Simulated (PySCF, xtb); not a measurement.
C4H5BO2, SMILES C=CB1OC=CO1. The values are those of a single conformer.

Harmonic wavenumbers (cm⁻¹) from GFN2-xTB in xtb 6.7.1 at its own minimum, in rising order: 75, 147, 199, 395, 494, 575, 580, 693, 748, 801, 822, 864, 925, 985, 1038, 1060, 1075, 1090, 1163, 1241, 1264, 1301, 1410, 1579, 1663, 3052, 3089, 3121, 3162, 3179.

**Question.** What does ωB97X-D3(BJ)/def2-SVP in PySCF give at its own minimum? (Estimate from the structure and the level; the computed values follow.)

**Answer.** 83, 165, 220, 417, 500, 598, 609, 751, 784, 853, 887, 906, 1013, 1022, 1058, 1115, 1137, 1195, 1215, 1281, 1376, 1407, 1469, 1696, 1733, 3157, 3193, 3255, 3292, 3318. Paired by order, the mean absolute difference is 64 cm⁻¹ and the zero-point energies are 54.0 and 56.8 kcal/mol.
